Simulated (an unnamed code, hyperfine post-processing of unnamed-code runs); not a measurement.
# Li2VSiCO7: working out a paramagnetic 7Li shift

A spin-polarised calculation (DFT, PBEsol+U, plane-wave PAW, default files (PAW set soft_2), collinear spin, scalar-relativistic; the unnamed code) with all V moments parallel (S = 0.5 each) puts a spin density ρ↑ − ρ↓ of 0.002258 e/Å³, counted along the moments, at one Li nucleus (3 V through links of 130 to 135° (2) and 147° (1)). Take g = 2, spin-only moments and Θ = 0 K (a pure Curie law); γ/2π of 7Li is 16.5483 MHz/T.

**Task.** Find the contact field, the hyperfine constant and the contact shift at 330 K and 290 K, supposing that the crystal is a paramagnet with these local moments at both.

1. A spin density ρ_s carries a moment density μB ρ_s, and the contact field is B_c = (2μ₀/3) μB ρ_s. For 1 e/Å³ that is 7.769 T, so B_c = 0.01754 T.

2. With H = A S·I summed over the ions, A = γB_c/(2πS) = 16.5483 × 0.01754 / 0.5 = 0.581 MHz.

3. In a field B0 the paramagnet reaches only a fraction of saturation, M/M_sat = g μB (S + 1) B0 / [3 k_B (T − Θ)]. At 330 K this is 2.0355e-03 per tesla, or 0.957 % at 4.7 T.

4. The shift is that fraction of B_c over B0, so B0 drops out: δ = 0.01754 × 2.0355e-03 × 10⁶ = 36 ppm at 330 K.

5. At 290 K it scales by (330 − Θ)/(290 − Θ) = 1.138, to 41 ppm.

6. The sign says that the spin at the nucleus is parallel to the V moments, as where half-filled orbitals delocalise onto the site. Over this level and the 2 others of the session's ladder with the same moment and an open gap (any hybrids aside), the field runs from 0.0169 to 0.0209 T. Orbital and pseudocontact parts are not included.

Measured cost of this study's runs, whether or not they are used above (unnamed code, Li2VSiCO7, 24 atoms, cutoff 420 eV), all on 4 threads of Intel Xeon Platinum 8375C at 2.90GHz (Ice Lake), shared host:

| run | level | k-mesh | runs | wall time |
| --- | --- | --- | --- | --- |
| relaxation of atoms and fields at the nuclei | PBEsol+U, spin-polarised | 4×4×3 | 1 | 3.3 min |
| SCF and fields at the nuclei | PBEsol+U, spin-polarised | 5×4×3 | 3 | 47 to 76 s each |
| SCF and fields at the nuclei | LDA+U, spin-polarised | 5×4×3 | 1 | 44 s |

[Hosts, paths, dates, database ids (printed as entryN), source tags and the programs' standing remarks are cut or masked in the printed files.]
